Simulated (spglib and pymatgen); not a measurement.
TbGa3: cubic, a = 4.2551 Å, b = 4.2551 Å, c = 4.2551 Å, α = 90.00°, β = 90.00°, γ = 90.00°.

**Question.** Compute d for (3 -2 2) and (3 -2 3) and their interplanar angle.

**Answer.** d(3 -2 2) = 1.032 Å, d(3 -2 3) = 0.907 Å, angle between normals 10.7°; both lie in the zone [-2 -3 0].

**Question.** Give the spacings of the planes (3 0 -1) and (3 -1 1) and the angle between them.

**Answer.** d(3 0 -1) = 1.346 Å, d(3 -1 1) = 1.283 Å, angle between normals 40.3°; both lie in the zone [-1 -6 -3].

**Question.** Compute d for (0 3 -1) and (-2 1 3) and their interplanar angle.

**Answer.** d(0 3 -1) = 1.346 Å, d(-2 1 3) = 1.137 Å, angle between normals 90.0°; both lie in the zone [513].

The structure is the DFT-relaxed one (GGA, GGA+U or r2SCAN) of Materials Project entry mp-11418. Worked out with spglib and pymatgen to 0.01 Å.
